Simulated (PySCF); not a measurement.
Gas-phase reaction: Ge2O2 + O2 + 4 H2O → 2 Ge(OH)4

Energies from PySCF, thermal terms from the rigid-rotor harmonic-oscillator model, ideal gas at 1 bar. † marks an energy on the PBE0/def2-TZVP geometry and frequencies. MP2 freezes the core. Open shells (unrestricted): O2 (multiplicity 3); the rest are closed-shell singlets. B3LYP is the form with VWN-RPA correlation. Ge: all electrons, no relativistic terms. Ge2O2, Ge(OH)4: computed as isolated molecules; such fragments, hydroxides, amides, oligomers or adducts are transient or little studied in the gas. MP2 isn't extrapolated to the basis-set limit; its ΔH°(298 K) is -815.8 kJ in def2-SVP and -842.9 kJ in def2-TZVPP. The harmonic model lacks anharmonicity and excited electronic states, which grow with temperature; levels with a mode under 35 cm⁻¹ are left out. Internal rotation in Ge(OH)4 is treated as a harmonic vibration of one conformer, which makes the entropy rough.

ΔH° and ΔS° at 298 K: B3LYP/def2-TZVP† -696 kJ, -553 J/K; M06-2X/def2-TZVP† -873 kJ, -553 J/K; MP2/def2-SVP† -816 kJ, -553 J/K.

**Question.** With the heat capacities included, give log10 K (1 bar) at 500, 1000, 1800, 2000, 2500 K from B3LYP/def2-TZVP†, M06-2X/def2-TZVP†, MP2/def2-SVP†.

**Answer.** 
```tsv
T (K)	B3LYP/def2-TZVP†	M06-2X/def2-TZVP†	MP2/def2-SVP†
500	44.0	62.5	56.5
1000	8.6	17.8	14.8
1800	-6.3	-1.1	-2.8
2000	-8.0	-3.4	-4.9
2500	-11.0	-7.3	-8.5
```
